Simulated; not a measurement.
A run for the program: R-RI-MP2/aug-cc-pV(T+d)Z on CH4O (SMILES CO) with ghost functions, monomers drawn apart or pushed together. Files ending in .json are basis or fitting sets from the Basis Set Exchange.

Input for the program:
```yaml
crystal:
  periodic: [false, false, false]
  atoms:
    - {symbol: C, position_ang: [-0.15693120, -0.93661236, 5.64556944]}
    - {symbol: O, position_ang: [-0.50298044, 0.38530481, 5.27255544]}
    - {symbol: H, position_ang: [-0.75563394, -1.68808516, 5.11669848]}
    - {symbol: H, position_ang: [-0.35563884, -1.03302490, 6.71267680]}
    - {symbol: H, position_ang: [0.90433881, -1.15301334, 5.47342028]}
    - {symbol: H, position_ang: [-0.35564389, 0.47699176, 4.32137079]}
basis:
  gaussian:
    orbitals: aug-cc-pV_T+d_Z.json
    fitting: {mean_field: def2-universal-JKFIT, correlation: aug-cc-pVTZ-RIFIT.json}
    ghost_atoms:
      - {symbol: P, position_ang: [-0.15490341, 0.32333647, 0.75781657]}
      - {symbol: H, position_ang: [-0.75203740, -0.80812252, 0.15114797]}
      - {symbol: H, position_ang: [-0.80977409, 1.25746452, -0.08037512]}
      - {symbol: H, position_ang: [1.01898219, 0.26709143, -0.03168653]}
magnetization: {spin_polarized: false}
correlation: {method: mp2, electrons: outside_noble_gas}
scf: {lower_state_search: off}
```

The log:

```
WARN dft: RAYON_NUM_THREADS=2 ignored (pool sized by the plan → 2); use --threads N
Functional definition: HF
these checks for a lower state are left out or cut short: stability, starts, cluster_reference, orbital_swaps, neighbouring_geometries, increment
integrals: 0.29 GiB planned
406 factors; integrals over basis functions are off by at most 1.2e0 eV
mean field: 0.52 GiB planned
mean field evaluation 1: about -3129.8704 eV, gradient 3.1e1 eV
mean field evaluation 2: about -3131.2715 eV, gradient 1.8e1 eV
mean field evaluation 4: about -3131.8044 eV, gradient 6.7e-1 eV
mean field -3131.80580605 eV, -115.0917405580 hartree, gradient 1.4e-6 eV, S^2 0.000000; 0 other end points of the search recorded, 0 dependent functions left out
2 core orbitals not correlated
681 factors; their error is unknown
reference -3131.80580605 eV, -115.0917405580 hartree; 7, 7 occupied and 299, 299 virtual orbitals, 681 factors
second order -11.89469320 eV of doubles, -0.00000000 eV of singles
Total energy: -3143.70049925 eV, -115.5288624707 hartree
Checks for a lower state left out: stability, starts, cluster_reference, orbital_swaps, neighbouring_geometries, increment
```

The calculation finished and met its thresholds.

Cost: about 3 core-seconds (a rough figure).
